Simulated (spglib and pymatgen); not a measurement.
## HoSiPt2 in Pnma

Space group Pnma (No. 62); a = 7.2631 Å, b = 6.9192 Å, c = 5.4912 Å, α = 90.00°, β = 90.00°, γ = 90.00°

```json
[
 {"atom": "Ho", "site": "4c", "symmetry": ".m.", "x": "0.0261", "y": "0.2500", "z": "0.1373"},
 {"atom": "Si", "site": "4c", "symmetry": ".m.", "x": "0.1211", "y": "0.7500", "z": "0.3638"},
 {"atom": "Pt", "site": "8d", "symmetry": "1", "x": "0.1815", "y": "0.0506", "z": "0.5909"}
]
```

Task: Generate every atomic position in the conventional cell.

Result: 16 atoms, in fractional coordinates:

```csv
atom,x,y,z
Ho,0.0261,0.2500,0.1373
Ho,0.4739,0.7500,0.6373
Ho,0.5261,0.2500,0.3627
Ho,0.9739,0.7500,0.8627
Si,0.1211,0.7500,0.3638
Si,0.3789,0.2500,0.8638
Si,0.6211,0.7500,0.1362
Si,0.8789,0.2500,0.6362
Pt,0.1815,0.0506,0.5909
Pt,0.1815,0.4494,0.5909
Pt,0.3185,0.5506,0.0909
Pt,0.3185,0.9494,0.0909
Pt,0.6815,0.0506,0.9091
Pt,0.6815,0.4494,0.9091
Pt,0.8185,0.5506,0.4091
Pt,0.8185,0.9494,0.4091
```

Structure: Materials Project mp-1190095, relaxed with DFT. (spglib and pymatgen; tolerance 0.01 Å.)
